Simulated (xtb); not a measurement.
Job for xtb: GFN-FF on CH4AsN (a complex).

```
$ xtb mol.xyz --gfnff --sp --chrg 0 --uhf 0
7

C      0.67961374     0.21391318    -0.39599654
N      1.23491063     0.01474633     0.58633894
H      0.16018253     0.39957832    -1.30911524
As    -0.10621519    -0.08051522     3.70933578
H      1.11668195     0.82182637     3.79745394
H      0.74931728    -1.33243213     3.57444201
H     -0.18589120    -0.22425669     5.22903640
```

It printed:

```
[...]
           -------------------------------------------------
          |                Calculation Setup                |
           -------------------------------------------------



molecular fragmentation (1/2 indicates fragments):
1112222
# atoms in fragment 1/2:     3     4
 fragment masses (1/2) :       27.03       77.95
CMA distance (Bohr)    :   7.175
constraining FC (au)   :  0.0500

          ==================== Thresholds ====================
          CN  :   150.00000
          rep :   500.00000
          disp:  2500.00000
          HB1 :   250.00000
          HB2 :   450.00000

          Pauling EN used:
          Z : 1  EN :  2.20
          Z : 6  EN :  2.55
          Z : 7  EN :  3.04
          Z :33  EN :  2.18
          electric field strengths (au): 0.000

           -------------------------------------------------
          |           Force Field Initialization            |
           -------------------------------------------------

          distances ...
          ----------------------------------------
          generating topology and atomic info file ...
          pair mat ...
          computing topology distances matrix with Floyd-Warshall algo ...
          making topology EEQ charges ...
          #fragments for EEQ constrain: 2
          ----------------------------------------
          generating topology and atomic info file ...
          pair mat ...
          computing topology distances matrix with Floyd-Warshall algo ...
          making topology EEQ charges ...
          rings ...
          # BATM   0
          # H in HB   4
          doing iterative Hueckel for 1 subsystem(s) ...

  atom   neighbors  erfCN metchar sp-hybrid imet pi  qest     coordinates
    1  C       2    1.92   0.00         1    0    1   0.080    1.284284    0.404237   -0.748325
    2  N       1    0.98   0.00         1    0    1  -0.197    2.333643    0.027867    1.108020
    3  H       1    0.98   0.00         0    0    0   0.117    0.302701    0.755094   -2.473869
    4  As      3    2.77   0.01         3    0    0   0.037   -0.200718   -0.152152    7.009629
    5  H       1    0.97   0.00         0    0    0  -0.012    2.110223    1.553027    7.176148
    6  H       1    0.97   0.00         0    0    0  -0.012    1.416004   -2.517932    6.754716
    7  H       1    0.97   0.00         0    0    0  -0.012   -0.351283   -0.423784    9.881447

          #atoms :   7
          #bonds :   5
          #angl  :   4
          #tors  :   0
          #nmol  :   2
          #optfrag :   2
           -------------------------------------------------
          |                   G F N - F F                   |
          |          A general generic force-field          |
          |                  Version 1.0.3                  |
           -------------------------------------------------
          Number of HB bonds (bound hydrogen)     30
          Number of HB bonds (unbound hydrogen)   42
          Number of XB bonds                      30

 E+G (total)                   0 d,  0 h,  0 min,  0.000 sec
 distance/D3 list               ...        0 min,  0.000 sec (  0.694%)
 non bonded repulsion           ...        0 min,  0.000 sec ( 18.966%)
 dCN                            ...        0 min,  0.000 sec (  3.652%)
 EEQ energy and q               ...        0 min,  0.000 sec ( 14.432%)
 D3                             ...        0 min,  0.000 sec ( 12.139%)
 EEQ gradient                   ...        0 min,  0.000 sec (  2.762%)
 bonds                          ...        0 min,  0.000 sec (  6.947%)
 bend and torsion               ...        0 min,  0.000 sec (  3.821%)
Note: The following floating-point exceptions are signalling: IEEE_UNDERFLOW_FLAG IEEE_DENORMAL
normal termination of xtb
 bonded ATM                     ...        0 min,  0.000 sec (  0.299%)
 HB/XB (incl list setup)        ...        0 min,  0.000 sec ( 31.074%)

         :::::::::::::::::::::::::::::::::::::::::::::::::::::
         ::                     SUMMARY                     ::
         :::::::::::::::::::::::::::::::::::::::::::::::::::::
         :: total energy              -0.950481263402 Eh    ::
         :: gradient norm              0.029297062001 Eh/a0 ::
         ::.................................................::
         :: bond energy               -0.981363908998 Eh    ::
         :: angle energy               0.005486389806 Eh    ::
         :: torsion energy             0.000000000000 Eh    ::
         :: repulsion energy           0.049908894798 Eh    ::
         :: electrostat energy        -0.020157827420 Eh    ::
         :: dispersion energy         -0.002017016421 Eh    ::
         :: HB energy                 -0.000000000217 Eh    ::
         :: XB energy                 -0.002337794949 Eh    ::
         :: bonded atm energy          0.000000000000 Eh    ::
         :: external energy            0.000000000000 Eh    ::
         :: add. restraining           0.000000000000 Eh    ::
         :: total charge              -0.000000000000 e     ::
         :::::::::::::::::::::::::::::::::::::::::::::::::::::

           -------------------------------------------------
          |                Property Printout                |
           -------------------------------------------------

molecular dipole:
                 x           y           z       tot (Debye)
 q only:       -0.435       0.153      -0.745       2.227

           -------------------------------------------------
          | TOTAL ENERGY               -0.950481263402 Eh   |
          | GRADIENT NORM               0.029297062001 Eh/α |
           -------------------------------------------------
########################################################################
[WARNING] Runtime exception occurred
-1- gfnff_setup: Could not read topology file.
########################################################################

------------------------------------------------------------------------
------------------------------------------------------------------------
 total:
 SCF:
```

The run finished.

Cost: roughly 0.04 core-seconds.
